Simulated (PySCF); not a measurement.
Gas-phase reaction: 3 GeH2 + 2 Cl2 = GeCl4 + 2 GeH3

Energies from PySCF, thermal terms from the rigid-rotor harmonic-oscillator model, ideal gas at 1 bar. † marks an energy on the PBE0/def2-TZVP geometry and frequencies; other levels use their own. MP2 and CCSD(T) freeze the core. 6-31G* has spherical d functions here. Open shells (unrestricted): GeH3 (multiplicity 2); the rest are closed-shell singlets. B3LYP is the form with VWN-RPA correlation. Ge: all electrons, no relativistic terms. GeH2, GeH3: computed as isolated molecules; such fragments, hydroxides, amides, oligomers or adducts are transient or little studied in the gas. MP2 isn't extrapolated to the basis-set limit. CCSD(T) isn't extrapolated to the basis-set limit.

```csv
level,"ΔH°(298 K), kJ"
B3LYP/6-31G*,[?]
B3LYP/def2-TZVP†,-756
CCSD(T)/def2-TZVPP†,-853
MP2/def2-TZVPP†,[?]
PBE/def2-SVP,-831
PBE/def2-TZVP†,-787
PBE0/def2-QZVP†,-835
PBE0/def2-TZVP,[?]
LDA/def2-TZVP†,-865
ωB97M-V/def2-TZVP†,-812
ωB97X-V/def2-TZVP†,[?]
```

Q: Fill in the missing entries.

A: 
- B3LYP/6-31G*, ΔH°(298 K), kJ: -770
- MP2/def2-TZVPP†, ΔH°(298 K), kJ: -928
- PBE0/def2-TZVP, ΔH°(298 K), kJ: -842
- ωB97X-V/def2-TZVP†, ΔH°(298 K), kJ: -842
